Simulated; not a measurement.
# 2H-TaOS monolayer in a perpendicular field, part 2 of 2

What dipole does a perpendicular field induce in the 2H-TaOS monolayer? A positive field points along +c.

Plane-wave DFT, PBE-D3(BJ), built-in PAW.

So far. Step 2 (Relaxing the slab): The lattice constant a goes from 3.182 to 3.134 Å.

## (3) Single point, field 0

A sawtooth potential applies the field, turning back in the middle of the vacuum. With the dipole correction the typed value is the field outside the slab. The induced dipole is small, so the SCF threshold is tight.

The cell differs from the one that the last finished run ended in (c 37.168 → 20.740 Å).

Contents of input.yaml:

```yaml
crystal:
  lattice:
    - [3.1341064505, 0.0, 0.0]
    - [-1.5670532253, 2.7142158043, 0.0]
    - [0.0, 0.0, 20.7397668999]
  atoms:
    - { symbol: S, position: [0.3333333333, 0.6666666667, 0.4339489467], spin: 0.02 }
    - { symbol: Ta, position: [0.0, 0.0, 0.51424696], spin: 0.18 }
    - { symbol: O, position: [0.3333333333, 0.6666666667, 0.5660510533], spin: 0.06 }
magnetization:
  spin_polarized: true
kpoints:
  mp_grid: { grid: [18, 18, 1] }
  band_path:
    path: [[0, 0, 0], [0.5, 0, 0], [0.33333333, 0.33333333, 0], [0, 0, 0]]
    npoints: 16
hamiltonian:
  xc: pbe
  dispersion: d3bj
scf:
  occupations: { method: fermi_dirac, width: 0.02585 }
  convergence: { dr2_threshold: 1.0e-10 }
efield:
  axis: 3
  dipole_correction: true
  ramp_position: 0.97
  ramp_width: 0.06
  amplitude: 0
output:
  dos: { projected: true, e_range: [-6, 5] }
  write_potential: true
  write_density: true
  volumetric_format: npy
  elf: true
```

On the command line:

```sh
dft run input.yaml --threads 2 --pin off --max-ram 3072MiB --backend cpu --events-out ev --progress --plain --runs-dir out
```

Numbers of over 12 decimals in the logs are rounded to 6 here.

Log:

```text
[...]
Crystal: 3 atoms, lattice volume = 176.426 Å³
Basis set: ecut = 420 eV, 3441 PW (Γ)
Bands: 17, of which v1, the nominal top of the filled ones, is band 13 counted from 1 (12 counted from 0)
Symmetry: 6 space group operations
k-points: 37 of 324 (time reversal used)
[...]
Starting moments: Σ|m| = 0.26 μB on 3 of 3 sites
[...]
SCF iter   1: F=—  HF=-11401.546032 eV  |F-HF|=—  |Δ(HF+E_count)|=         —  Δρ=1.85e-2 (↑1.75e-2 ↓1.85e-2)  dr2=2.71e0  dr2_m=3.57e-3  M=0.106 μB ∫|m|=0.107 μB  β_m=0.51  ethr=3.10e-3  p=0.000 e·Å  D=1.92e-7 V/Å  ΔV_dip=-0.00 eV  dr2_dipole=8.89e-4  V_vac-E_F(+/−)=6.11/6.11 eV  ⟨swp⟩=10.2  Hψ=9462  notcnv=0
[...]
efield: sawtooth ramp at fractional position 0.9700 (set: `efield.ramp_position`, or a place that a band, a saddle search or an elastic batch's reference lends), width 0.0600; the density the first Hamiltonian is built on has a dipole p = 0.000 e·Å; the dipole correction subtracts the counter field D = 1.92e-7 V/Å, which shifts the + side's vacuum level by -0.00 eV against the − side's; the planar-averaged density in the ramp window peaks in size at 2.1e-6 e/Å³
[...]
SCF iter   2: F=—  HF=-11403.173742 eV  |F-HF|=—  |Δ(HF+E_count)|=    1.63e0  Δρ=1.01e-2 (↑9.79e-3 ↓1.01e-2)  dr2=7.81e-1  dr2_m=8.09e-4  M=0.118 μB ∫|m|=0.119 μB  β_m=0.46  ethr=3.10e-3  p=-0.005 e·Å  D=-5.15e-3 V/Å  ΔV_dip=0.11 eV  dr2_dipole=4.34e-4  V_vac-E_F(+/−)=5.68/5.58 eV  ⟨swp⟩=2.2  Hψ=2815  notcnv=0  defer=13
density mixer auto → msr1: a metal under ldos (density of states about μ 0.97 of a free-electron gas's, 12 screened modes)
SCF iter   3: F=—  HF=-11404.710424 eV  |F-HF|=—  |Δ(HF+E_count)|=    1.54e0  Δρ=5.01e-3 (↑4.66e-3 ↓5.01e-3)  dr2=8.74e-2  dr2_m=5.27e-4  M=0.175 μB ∫|m|=0.176 μB  β_m=0.63  ethr=3.10e-3  p=0.003 e·Å  D=2.61e-3 V/Å  ΔV_dip=-0.05 eV  dr2_dipole=4.33e-4  V_vac-E_F(+/−)=5.41/5.47 eV  ⟨swp⟩=2.9  Hψ=2401  notcnv=0  defer=13
[...]
SCF iter  14: F=-11404.809187 eV  HF=-11404.809187 eV  |F-HF|=4.73e-11  |Δ(HF+E_count)|=  3.64e-10  Δρ=4.69e-8 (↑4.69e-8 ↓4.50e-8)  dr2=1.39e-11  dr2_m=1.57e-12  M=0.629 μB ∫|m|=0.638 μB  ethr=1.00e-12  p=-0.006 e·Å  D=-5.83e-3 V/Å  ΔV_dip=0.12 eV  dr2_dipole=1.98e-12  V_vac-E_F(+/−)=5.81/5.69 eV  ⟨swp⟩=3.3  Hψ=4698  notcnv=0
SCF 1 converged in 14 iterations: F = -11404.809187 eV  dr2 = 1.39e-11
[...]
NSCF: frozen V_eff on 49 k-points
efield: sawtooth ramp at fractional position 0.9700 (kept from the solve that this one continues, or follows in the run), width 0.0600; the density the first Hamiltonian is built on has a dipole p = -0.006 e·Å; the dipole correction subtracts the counter field D = -5.83e-3 V/Å, which shifts the + side's vacuum level by +0.12 eV against the − side's; the planar-averaged density in the ramp window peaks in size at 1.8e-6 e/Å³
SCF converged after 14 iterations
Magnetization: 0.6289 μB (12.8145 up, 12.1855 down)
Absolute magnetization: 0.6378 μB (∫|ρ↑−ρ↓|, with the PAW one-centre terms)
[...]
Per-site moments (μB) at R_I (Å): [(0.017248, 1.014418), (0.193924, 0.868070), (0.068012, 0.868070)]
Free energy (F): -11404.809187 eV
[...]
Internal energy: -11404.804384 eV  (E = F + TS)
E sigma→0 (E₀):  -11404.806785 eV
Entropy (-TS):   -0.004803 eV (-1.601 meV/atom)
Fermi energy:    -1.351380 eV
Dipole field:    D = -0.005823 V/Å  (p = -0.005678 e·Å, saw-weighted, corrected)
Work function:   Φ+ = 5.8142 eV   Φ− = 5.6934 eV
Levels:          The Fermi level and band energies are counted from a zero that moves with the ramp; work functions are not
[...]
--- Band table (eV; the first three rows and the last of 74) ---
  k-point 0 ↑: bands = [... 9 lower, -4.0739, -2.7253, -2.7253, -0.2710, 2.0433, 2.0433, 2.1424, 2.1885]
  k-point 1 ↑: bands = [... 9 lower, -4.0444, -2.8797, -2.7696, -0.3164, 1.8832, 1.9921, 2.0485, 2.3162]
  k-point 2 ↑: bands = [... 9 lower, -4.0175, -3.2356, -2.8814, -0.5160, 1.7519, 1.9289, 1.9727, 2.5936]
  k-point 36 ↓: bands = [... 9 lower, -5.8004, -4.9279, -3.5371, -0.9921, 1.3739, 3.0052, 4.0574, 4.1943]
```

The job ended after 39 s (2 threads of Intel Xeon at 2.70GHz, shared host; peak memory 0.61 GiB; 73 s of CPU time).

In the SCF lines HF is the Harris–Foulkes energy and dr2 the Hartree energy of the density residual, in eV; the loop may stop once dr2 is under the threshold and the program's other checks hold. Hψ counts applications of the Hamiltonian.

This step gave:

| Quantity | Value |
| --- | --- |
| energy at zero smearing | -11404.8068 eV |
| total moment | 0.6289 μB |
| site moments | 0.01725, 0.1939, 0.06801 μB |
| work function, upper face | 5.814 eV |
| work function, lower face | 5.693 eV |
| dipole along the normal | -0.005678 e·Å |
| step between the vacuum levels | 0.1207 eV |

Running mean over a fixed 2.7 Å (it still follows the layers) of the planar mean; the ramp of the sawtooth is left out. Table of electron's electrostatic potential energy less the Fermi level by z:

```csv
z (Å),electron's electrostatic potential energy less the Fermi level (eV)
3.0,5.69
3.5,5.69
4.0,5.69
4.5,5.69
5.0,5.69
5.5,5.69
6.0,5.66
6.5,5.53
7.0,4.86
7.5,2.86
8.0,0.358
8.5,-1.85
9.0,-4.85
9.5,-8.91
10.0,-11.2
10.5,-11.5
11.0,-10.4
11.5,-8.20
12.0,-4.28
12.5,-0.112
13.0,3.04
13.5,5.11
14.0,5.71
14.5,5.80
15.0,5.81
15.5,5.81
16.0,5.81
16.5,5.81
17.0,5.81
17.5,5.81
```

The density of states has structure finer than the step of the table below, so its rows give means over 0.2 eV, whole bins alone (the curve runs from -6 to 1.99 eV). Peaks (eV: height): total -5.94: 3.65, -5.75: 4.68, -5.42: 3.57, -4.90: 7.44, -2.14: 8.12, -1.81: 4.03, -0.46: 4.02; up -5.12: 2.55, -4.98: 4.01, -4.90: 5.48, -3.66: 2.11, -2.14: 4.61, -1.81: 2.40, -0.46: 4.02; down -5.94: 3.65, -5.75: 2.59, -5.01: 2.07, -4.81: 4.48, -2.06: 4.42, -1.73: 2.25, 0.04: 2.34.

Density of states against energy, zero at the Fermi level; means over each step; values in states/eV a cell:

```csv
energy (eV),total,up,down
-5.8,2.05,1.10,0.948
-5.6,2.54,1.51,1.03
-5.4,3.09,1.45,1.64
-5.2,3.00,1.56,1.44
-5.0,4.51,2.88,1.62
-4.8,5.06,1.83,3.23
-4.6,1.64,0.604,1.04
-4.4,1.46,0.800,0.657
-4.2,2.03,1.01,1.02
-4.0,1.57,0.678,0.887
-3.8,0.744,0.311,0.433
-3.6,1.11,0.664,0.445
-3.4,0.923,0.452,0.471
-3.2,0.842,0.423,0.419
-3.0,0.907,0.468,0.439
-2.8,1.19,0.664,0.530
-2.6,1.43,0.647,0.780
-2.4,1.57,0.898,0.669
-2.2,5.00,2.92,2.08
-2.0,4.01,1.64,2.37
-1.8,3.50,1.75,1.75
-1.6,1.53,0.565,0.967
-1.4,0.635,0.194,0.441
-1.2,0.113,0,0.113
-1.0,0,0,0
-0.8,0,0,0
-0.6,1.01,1.01,0
-0.4,2.35,2.35,0
-0.2,0.700,0.647,0.0531
0.0,2.10,0.234,1.86
0.2,1.73,0.198,1.54
0.4,0.634,0.169,0.465
0.6,0.384,0.159,0.224
0.8,0.336,0.153,0.183
1.0,0.313,0.147,0.165
1.2,0.151,0,0.151
1.4,0.167,0,0.167
1.6,0.0398,0,0.0398
1.8,0,0,0
```

Projected DOS per atom over height of the atomic layer and energy from the Fermi level. Layers: S Ta O from below.

Ten even steps from '0' (0.00 states/eV) to '9' (2.79 states/eV), each cell a mean:
```
000
000
000
000
020
041
040
000
000
110
721
923
301
200
100
100
202
103
128
237
224
123
```
Columns: height of the atomic layer (Å) from 9 to 11.7 (not evenly spaced); rows upwards: energy from the Fermi level (eV) from -5.96 to 1.96.

Projected DOS per atom, spin up over height of the atomic layer and energy from the Fermi level. Layers: S Ta O from below.

Ten even steps from '_' (0.00 states/eV) to '@' (1.46 states/eV), each cell a mean:
```
______
______
______
______
______
__..__
..%%..
__..__
______
..____
**::__
@@::--
--__..
::____
..____
..____
..__..
::__--
....++
::--@@
::::==
....::
```
Columns: height of the atomic layer (Å) from 9 to 11.7 (not evenly spaced); rows upwards: energy from the Fermi level (eV) from -5.96 to 1.96.

Projected DOS per atom, spin down over height of the atomic layer and energy from the Fermi level. Layers: S Ta O from below.

Ten even steps from '_' (0.00 states/eV) to '@' (1.54 states/eV), each cell a mean:
```
______
______
______
______
__--__
__##..
______
______
______
::..__
##::..
%%..--
::__..
..____
..____
..____
::__::
..__::
::--@@
::::++
::::==
..::==
```
Columns: height of the atomic layer (Å) from 9 to 11.7 (not evenly spaced); rows upwards: energy from the Fermi level (eV) from -5.96 to 1.96.

Deep bands are left out, so band numbers here count from the lowest band kept and differ from the log's. The electronic bands at the labelled points (eV, zero at the Fermi level; # counts the bands kept):

```csv
point,up #5,up #6,up #7,up #8,down #4,down #5,down #6,down #7
Γ,-1.37,-1.37,1.08,3.39,-2.65,-1.21,-1.21,1.55
halfway,-2.18,-1.79,-0.18,2.90,-3.52,-2.12,-1.66,0.31
M,-2.12,-1.74,-0.57,3.35,-4.64,-2.05,-1.67,-0.04
halfway,-2.94,-2.16,-0.31,2.82,-4.24,-2.82,-2.08,0.23
K,-3.67,-2.26,-0.24,2.31,-4.45,-3.58,-2.19,0.36
halfway,-2.58,-1.87,-0.31,2.86,-3.55,-2.48,-1.78,0.19
Γ,-1.37,-1.37,1.08,3.39,-2.65,-1.21,-1.21,1.55
```

Spin density in the ca plane at fractional y = 0.667, with atoms of S and O within 0.2 Å of it.

Ten even steps from '0' (-0.54 × 1e-2 e/Å³) to '9' (8.22 × 1e-2 e/Å³), each cell a mean:
```
00000000000000000014883110000000000000000000
00000000000000000014983110000000000000000000
00000000000000011013652110000000000000000000
00000000000000011001211221000000000000000000
00000000000000000000004883100000000000000000
00000000000000000000004993100000000000000000
00000000000000011001111331000000000000000000
00000000000000011013541110000000000000000000
```
Columns run along c (16.0 Å, from fractional 0.15 to 0.93 of the cell), rows up along a (3.1 Å). Atoms in or near the plane, at fractional coordinates: S at (0.43, 0.33), O at (0.57, 0.33).

ELF in the ca plane at fractional y = 0.667, with atoms of S and O within 0.2 Å of it. It is the smooth field of the valence electrons, not physical close to the nuclei.

Values, 5 rows by 16 columns, each cell a mean:
```
0.00 0.00 0.00 0.00 0.00 0.02 0.13 0.28 0.24 0.23 0.08 0.01 0.00 0.00 0.00 0.00
0.00 0.00 0.00 0.00 0.01 0.14 0.52 0.64 0.28 0.26 0.38 0.08 0.00 0.00 0.00 0.00
0.00 0.00 0.00 0.00 0.04 0.52 0.89 0.58 0.43 0.58 0.76 0.32 0.01 0.00 0.00 0.00
0.00 0.00 0.00 0.00 0.06 0.59 0.90 0.39 0.43 0.59 0.74 0.37 0.02 0.00 0.00 0.00
0.00 0.00 0.00 0.00 0.01 0.28 0.74 0.77 0.35 0.38 0.60 0.16 0.01 0.00 0.00 0.00
```
Columns run along c (16.0 Å, from fractional 0.09 to 0.86 of the cell), rows up along a (3.1 Å). Atoms in or near the plane, at fractional coordinates: S at (0.43, 0.33), O at (0.57, 0.33).

Electrostatic potential energy in the ca plane at fractional y = 0.667, with atoms of S and O within 0.2 Å of it. With pseudopotentials it is smooth inside the atoms' cores, unlike the true potential.

Ten even steps from '0' (-37 eV) to '9' (5 eV), each cell a mean:
```
99999999999999998875345789999999999999999999
99999999999999999875335789999999999999999999
99999999999999877776557889999999999999999999
99999999999998621367776458999999999999999999
99999999999997201047881004999999999999999999
99999999999997201047881004999999999999999999
99999999999998510267775238999999999999999999
99999999999999876776567889999999999999999999
```
Columns run along c (16.0 Å, from fractional 0.15 to 0.93 of the cell; values clipped at the 3rd and 97th percentile), rows up along a (3.1 Å). Atoms in or near the plane, at fractional coordinates: S at (0.43, 0.33), O at (0.57, 0.33).

The work function of the upper face is 5.81 eV.

## (4) Single point, field 0.1 V/Å

Changes to input.yaml since step 3:

```diff
@@ -25,7 +25,6 @@
   dipole_correction: true
-  ramp_position: 0.97
-  ramp_width: 0.06
-  amplitude: 0
+  ramp_position: 0.9209
+  ramp_width: 0.1393
+  amplitude: 0.1
 output:
-  dos: { projected: true, e_range: [-6, 5] }
   write_potential: true
@@ -33,2 +32 @@
   volumetric_format: npy
-  elf: true
```

Log:

```text
[...]
Crystal: 3 atoms, lattice volume = 176.426 Å³
Basis set: ecut = 420 eV, 3441 PW (Γ)
Bands: 17, of which v1, the nominal top of the filled ones, is band 13 counted from 1 (12 counted from 0)
Symmetry: 6 space group operations
k-points: 37 of 324 (time reversal used)
[...]
Starting moments: Σ|m| = 0.26 μB on 3 of 3 sites
[...]
k-point 0 ↑: bands = [... 9 lower, -4.0817, -2.7298, -2.7298, -0.2711, 2.0397, 2.0397, 2.1557, 2.1869]
  k-point 1 ↑: bands = [... 9 lower, -4.0523, -2.8843, -2.7744, -0.3164, 1.8848, 1.9888, 2.0490, 2.3143]
  k-point 2 ↑: bands = [... 9 lower, -4.0252, -3.2409, -2.8866, -0.5157, 1.7491, 1.9257, 1.9765, 2.5918]
  k-point 36 ↓: bands = [... 9 lower, -5.8041, -4.9310, -3.5432, -0.9940, 1.3758, 2.9947, 4.0574, 4.1875]
[key lines of the parts left out:]
SCF converged after 14 iterations
Magnetization: 0.6288 μB (12.8144 up, 12.1856 down)
Free energy (F): -11404.809616 eV
Fermi energy:    -1.350248 eV
Dipole field:    D = 0.014624 V/Å  (p = 0.014258 e·Å, saw-weighted, corrected)
```

Wall time 38 s (2 threads); peak memory 0.61 GiB; 72 s of CPU time.

The dipole is 0.0143 e·Å, 0.0199 e·Å from its value without field.

## (5) Single point, field -0.1 V/Å

Changes to input.yaml since step 4:

```diff
@@ -27,3 +27,3 @@
   ramp_width: 0.1393
-  amplitude: 0.1
+  amplitude: -0.1
 output:
```

Log:

```text
[...]
Crystal: 3 atoms, lattice volume = 176.426 Å³
Basis set: ecut = 420 eV, 3441 PW (Γ)
Bands: 17, of which v1, the nominal top of the filled ones, is band 13 counted from 1 (12 counted from 0)
Symmetry: 6 space group operations
k-points: 37 of 324 (time reversal used)
[...]
Starting moments: Σ|m| = 0.26 μB on 3 of 3 sites
[...]
k-point 0 ↑: bands = [... 9 lower, -4.0646, -2.7190, -2.7190, -0.2693, 2.0486, 2.0486, 2.1286, 2.1919]
  k-point 1 ↑: bands = [... 9 lower, -4.0349, -2.8735, -2.7632, -0.3147, 1.8814, 1.9970, 2.0498, 2.3198]
  k-point 2 ↑: bands = [... 9 lower, -4.0081, -3.2287, -2.8745, -0.5147, 1.7552, 1.9338, 1.9699, 2.5971]
  k-point 36 ↓: bands = [... 9 lower, -5.7950, -4.9229, -3.5293, -0.9884, 1.3737, 3.0172, 4.0590, 4.2028]
[key lines of the parts left out:]
SCF converged after 14 iterations
Magnetization: 0.6291 μB (12.8145 up, 12.1855 down)
Free energy (F): -11404.810751 eV
Fermi energy:    -1.350807 eV
Dipole field:    D = -0.026259 V/Å  (p = -0.025603 e·Å, saw-weighted, corrected)
```

Wall time 39 s (2 threads); peak memory 0.61 GiB.

The dipole is -0.0256 e·Å, -0.0199 e·Å from its value without field.

## (6) Response, atoms held

This step: plane-wave DFT, PBE-D3(BJ), built-in PAW; response to a field along the normal, atoms held.

The dipoles give the slope, and the difference of two potentials shows where the field is screened.

Numbers from this step:

- equivalent conductor thickness p/(ε₀AE): 4.240 Å
- distance between the outer atoms: 2.740 Å

Table of dipole of the cell by applied field:

```csv
applied field (V/Å),dipole of the cell (e·Å)
-0.1000,-0.0256
0.0000,-0.00568
0.1000,0.0143
```

The total moment stays at 0.629 μB for applied field from -0.1 to 0.1 V/Å.

Local field over the applied field, running mean. From the potentials at -0.1 and 0.1 V/Å; running mean over 2.5 Å. The local field over applied field by z:

```csv
z (Å),local field over applied field
4.03,1.000
4.46,0.999
4.90,0.998
5.33,0.995
5.76,0.985
6.19,0.962
6.63,0.910
7.06,0.812
7.49,0.676
7.92,0.523
8.35,0.362
8.79,0.218
9.22,0.122
9.65,0.0741
10.08,0.0574
10.66,0.0896
11.09,0.159
11.52,0.261
11.95,0.389
12.39,0.539
12.82,0.689
13.25,0.817
13.68,0.914
14.11,0.966
14.55,0.988
14.98,0.996
15.41,0.999
15.84,1.000
16.27,1.000
16.71,1.000
```

Electrons, planar mean, per unit field. Table of induced electron density by z:

```csv
z (Å),induced electron density (e/Å³ per V/Å)
4.03,6.7e-7
4.32,1.5e-6
4.75,4.7e-6
5.04,9.8e-6
5.47,3.0e-5
5.76,6.0e-5
6.05,1.2e-4
6.48,3.2e-4
6.77,6.0e-4
7.06,0.00107
7.49,0.00229
7.78,0.00329
8.21,0.00353
8.50,0.00215
8.79,9.9e-4
9.22,0.00137
9.51,5.0e-4
9.79,-9.3e-4
10.23,-0.00107
10.51,3.0e-4
10.95,3.7e-4
11.23,-8.4e-4
11.52,-0.00222
11.95,-0.00184
12.24,-0.00353
12.53,-0.00348
12.96,-0.00186
13.25,-0.00104
13.68,-3.9e-4
13.97,-2.0e-4
14.26,-9.5e-5
14.69,-3.1e-5
14.98,-1.4e-5
15.27,-6.5e-6
15.70,-2.0e-6
15.99,-8.4e-7
16.42,-2.9e-7
16.71,-1.3e-7
```

By hand: between -0.1 and 0.1 V/Å the dipole changes by 0.03986 e·Å, a slope of 0.1993 e·Å²/V. A perfect conductor of thickness t has p = ε₀AEt, so t = 180.95 × 0.1993 / 8.507 = 4.24 Å (e/ε₀ = 180.95 V·Å, A in Å²).

The induced dipole is that of a conductor 4.24 Å thick.

## (7) What came out

```yaml
gap_without_field: none
work_function_upper_face: 5.81 eV
step_between_the_vacuum_levels: 0.121 eV
equivalent_conductor_thickness_atoms_held: 4.24 Å
```

What this shows: The induced dipole equals that of a perfect conductor 4.24 Å thick, while the outer atoms lie 2.74 Å apart. The two faces differ: the vacuum level above lies 0.12 eV higher than the one below. There is no gap over 0.03 eV, with or without the field. For an open d or f shell that can be the fault of a semilocal functional without a Hubbard term. The magnetic order is the one reached from the typed start; other orders were not compared. Spin-orbit coupling is left out, which matters for the bands of elements this heavy.

[Logs are printed without paths, hosts, clocks, repeated set-up lines and the standing remarks that a program may print on its own settings, such as how far it seeks lower states.]

[Hosts, paths, dates, database ids (printed as entryN), source tags and the programs' standing remarks are cut or masked in the printed files.]

[Maps of the electrostatic potential energy from the program leave out the sawtooth potential of an applied field or a dipole correction, so their vacuum need not be flat; planar profiles and work functions include it.]
